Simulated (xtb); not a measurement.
xtb input:

```bash
xtb mol.xyz --gfn 2 --ohess tight --chrg 1 --uhf 0
```
mol.xyz:
```
3

Al     0.04008992    -0.01724779    -0.02059648
Cl    -0.16319222     1.54760640    -1.39970110
Cl     0.05905741    -1.56545979     1.39593967
```

Q: What final total energy does it print?

A: -9.83699 Eh (GFN2-xTB).
